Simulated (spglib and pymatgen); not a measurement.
```
CELL_PARAMETERS angstrom
     -3.11461     3.11461     4.48238
      3.11461    -3.11461     4.48238
      3.11461     3.11461    -4.48238
ATOMIC_POSITIONS crystal
  Ba 0.75000 0.25000 0.50000
  Ba 0.25000 0.75000 0.50000
  Tb 0.50000 0.50000 0.00000
  Tb 0.00000 0.00000 0.00000
  O  0.69127 0.19127 0.88254
  O  0.30873 0.80873 0.11746
  O  0.19127 0.30873 0.50000
  O  0.80873 0.69127 0.50000
  O  0.75000 0.75000 0.00000
  O  0.25000 0.25000 0.00000
```

Q: Convert this structure to an XYZ file.

A: 
```xyz
10
Lattice="-3.1146 3.1146 4.4824 3.1146 -3.1146 4.4824 3.1146 3.1146 -4.4824" Properties=species:S:1:pos:R:3 pbc="T T T"
Ba     0.0000     3.1146     2.2412
Ba     3.1146     0.0000     2.2412
Tb     0.0000     0.0000     4.4824
Tb     0.0000     0.0000     0.0000
O      1.1915     4.3061     0.0000
O      1.9231    -1.1915     4.4824
O      1.9231     1.1915     0.0000
O      1.1915     1.9231     4.4824
O      0.0000     0.0000     6.7236
O      0.0000     0.0000     2.2412
```

Structure: Materials Project mp-2939, relaxed with DFT. Worked out with spglib and pymatgen to 0.01 Å.
